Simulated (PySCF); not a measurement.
C₅H₆O₂, SMILES C=CO[C@@H]1C=CO1.

The structure is a stationary point at ωB97X-D3(BJ)/def2-SVP. The structure was generated by enumeration; whether it is a known compound was not checked. The values are those of a single conformer.

Computed with CAM-B3LYP/def2-TZVP run with PySCF.

Gas-phase values at a fixed geometry.

Problem. Estimate the frontier levels, gap, dipole moment and polarisability. (The exact figures need the calculation; the answer reports its results.)

Solution. 
```
Quantity                                                                                                        Value
---------------------------------------------------------------------------------------------  ----------------------
highest occupied level                                                                                       -8.23 eV
lowest empty level                                                                                            1.18 eV
orbital gap                                                                                                   9.41 eV
dipole moment                                                                                                  1.11 D
quadrupole, principal values (traceless, Buckingham form, about the centre of nuclear charge)  -5.26, -3.39, 8.65 D·Å
mean static polarisability                                                                       63.0 bohr³ (9.33 Å³)
polarisability, principal values                                                               47.0, 63.9, 78.0 bohr³
```
